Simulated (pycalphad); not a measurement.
CALPHAD calculation (pycalphad, COST 507 light-alloy database (1999)), 1 atm. The database dates from 1999; later assessments differ in places, in temperatures and in the compounds included. Phase fractions are per mole of atoms.

Problem. Give the equilibrium state of Mg-2.336Al-0.8046Cu (wt.%) at 497 °C.

Solution. hcp, fraction 0.992, with 2.1 Al, 0.03 Cu wt.%; LAVES_C15, fraction 0.008, with 19.5 Al, 60.1 Cu wt.%.

Problem. Give the equilibrium state of Mg-2.336Al-0.8046Cu (wt.%) at 417 °C.

Solution. 
```
T = 690.00 K, P = 101325 Pa, N = 1 mol of atoms
G = -27926 J/mol, H = 10612 J/mol, S = 55.85 J/(mol K)  (SER reference)
chemical potentials (J/mol): Mg -27546, Al -39709, Cu -67177
phase             fraction      x(Mg)      x(Al)      x(Cu)
HCP_A3              0.9906     0.9818     0.0182   2.48e-05
LAVES_C36           0.0094     0.3338     0.3392     0.3270
```

Database names, with the compositions (at.%) that they take in these runs: LAVES_C15: Cu 37 Mg 33 Al 28; LAVES_C36: Al 34-36 Mg 33 Cu 30-33. HCP_A3 is hcp.
